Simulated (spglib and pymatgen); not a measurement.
CsMgF3: a form to analyse

CsMgF3: cubic, a = 4.2523 Å, b = 4.2523 Å, c = 4.2523 Å, α = 90.00°, β = 90.00°, γ = 90.00°.

Compute d for (-1 1 0) and (3 -1 -2) and their interplanar angle.

d(-1 1 0) = 3.007 Å, d(3 -1 -2) = 1.136 Å, angle between normals 139.1°; both lie in the zone [-1 -1 -1].

Compute d for (132) and (2 -1 1) and their interplanar angle.

d(132) = 1.136 Å, d(2 -1 1) = 1.736 Å, angle between normals 83.7°; both lie in the zone [5 3 -7].

Give the spacings of the planes (311) and (1 -2 2) and the angle between them.

d(311) = 1.282 Å, d(1 -2 2) = 1.417 Å, angle between normals 72.5°; both lie in the zone [4 -5 -7].

The structure is the DFT-relaxed one (GGA, GGA+U or r2SCAN) of Materials Project entry mp-8401. (spglib and pymatgen; tolerance 0.01 Å.)
